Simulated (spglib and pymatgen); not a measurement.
## Na2P3HO9: one structure

```
CELL_PARAMETERS angstrom
      6.78858     0.00000     0.00000
     -0.00042     7.26910     0.00000
     -1.70395    -0.31781     7.66307
ATOMIC_POSITIONS crystal
  Na 0.58490 0.64290 0.84540
  Na 0.41510 0.35710 0.15460
  Na 0.08790 0.65350 0.85320
  Na 0.91210 0.34650 0.14680
  H  0.79640 0.97970 0.82160
  H  0.20360 0.02030 0.17840
  P  0.09540 0.16150 0.77760
  P  0.90460 0.83850 0.22240
  P  0.53670 0.16980 0.77600
  P  0.46330 0.83020 0.22400
  P  0.76690 0.36220 0.55220
  P  0.23310 0.63780 0.44780
  O  0.12480 0.31070 0.91890
  O  0.87520 0.68930 0.08110
  O  0.58520 0.31520 0.91900
  O  0.41480 0.68480 0.08100
  O  0.63980 0.98040 0.82080
  O  0.36020 0.01960 0.17920
  O  0.00910 0.97840 0.81140
  O  0.99090 0.02160 0.18860
  O  0.30530 0.11570 0.71580
  O  0.69470 0.88430 0.28420
  O  0.96520 0.23140 0.59550
  O  0.03480 0.76860 0.40450
  O  0.58980 0.22730 0.59800
  O  0.41020 0.77270 0.40200
  O  0.79390 0.52800 0.67390
  O  0.20610 0.47200 0.32610
  O  0.28430 0.62260 0.64060
  O  0.71570 0.37740 0.35940
```

Task: Write the same structure as an XYZ file.

Result: 
```xyz
30
Lattice="6.7886 0.0000 0.0000 -0.0004 7.2691 0.0000 -1.7039 -0.3178 7.6631" Properties=species:S:1:pos:R:3 pbc="T T T"
Na     2.5299     4.4046     6.4784
Na     2.5544     2.5467     1.1847
Na    -0.8574     4.4792     6.5381
Na     5.9416     2.4721     1.1249
H      4.0061     6.8604     6.2960
H      1.0782     0.0909     1.3671
P     -0.6774     0.9268     5.9588
P      5.7616     6.0245     1.7043
P      2.3211     0.9877     5.9465
P      2.7631     5.9636     1.7165
P      4.2651     2.4574     4.2315
P      0.8191     4.4939     3.4315
O     -0.7187     1.9665     7.0416
O      5.8029     4.9848     0.6215
O      2.4066     1.9992     7.0424
O      2.6776     4.9521     0.6207
O      2.9443     6.8658     6.2898
O      2.1399     0.0855     1.3732
O     -1.3212     6.8542     6.2178
O      6.4054     0.0971     1.4453
O      0.8528     0.6135     5.4852
O      4.2314     6.3377     2.1778
O      5.5375     1.4928     4.5634
O     -0.4533     5.4585     3.0997
O      2.9848     1.4622     4.5825
O      2.0994     5.4891     3.0806
O      4.2409     3.6239     5.1641
O      0.8433     3.3274     2.4989
O      0.8382     4.3222     4.9090
O      4.2460     2.6291     2.7541
```

The structure is the DFT-relaxed one (GGA, GGA+U or r2SCAN) of Materials Project entry mp-978284. (spglib and pymatgen; tolerance 0.01 Å.)
